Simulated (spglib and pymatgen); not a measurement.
Space group Pnma (No. 62); a = 7.1168 Å, b = 5.5083 Å, c = 9.7744 Å, α = β = γ = 90.00°

```tsv
atom	site	symmetry	x	y	z
Na	4c	.m.	0.1746	0.2500	0.4289
Sr	4c	.m.	0.0091	0.7500	0.1985
P	4c	.m.	0.2304	0.2500	0.0791
O	8d	1	0.3035	0.0183	0.1524
O	4c	.m.	0.0116	0.2500	0.0776
O	4c	.m.	0.1949	0.7500	0.4283
```

Q: List all atoms of the conventional cell.

A: 28 atoms, in fractional coordinates:

| atom | x | y | z |
|---|---|---|---|
| Na | 0.1746 | 0.2500 | 0.4289 |
| Na | 0.3254 | 0.7500 | 0.9289 |
| Na | 0.6746 | 0.2500 | 0.0711 |
| Na | 0.8254 | 0.7500 | 0.5711 |
| Sr | 0.0091 | 0.7500 | 0.1985 |
| Sr | 0.4909 | 0.2500 | 0.6985 |
| Sr | 0.5091 | 0.7500 | 0.3015 |
| Sr | 0.9909 | 0.2500 | 0.8015 |
| P | 0.2304 | 0.2500 | 0.0791 |
| P | 0.2696 | 0.7500 | 0.5791 |
| P | 0.7304 | 0.2500 | 0.4209 |
| P | 0.7696 | 0.7500 | 0.9209 |
| O | 0.1965 | 0.5183 | 0.6524 |
| O | 0.1965 | 0.9817 | 0.6524 |
| O | 0.3035 | 0.0183 | 0.1524 |
| O | 0.3035 | 0.4817 | 0.1524 |
| O | 0.6965 | 0.5183 | 0.8476 |
| O | 0.6965 | 0.9817 | 0.8476 |
| O | 0.8035 | 0.0183 | 0.3476 |
| O | 0.8035 | 0.4817 | 0.3476 |
| O | 0.0116 | 0.2500 | 0.0776 |
| O | 0.4884 | 0.7500 | 0.5776 |
| O | 0.5116 | 0.2500 | 0.4224 |
| O | 0.9884 | 0.7500 | 0.9224 |
| O | 0.1949 | 0.7500 | 0.4283 |
| O | 0.3051 | 0.2500 | 0.9283 |
| O | 0.6949 | 0.7500 | 0.0717 |
| O | 0.8051 | 0.2500 | 0.5717 |

Structure: Materials Project mp-1210115, relaxed with DFT. (spglib and pymatgen; tolerance 0.01 Å.)
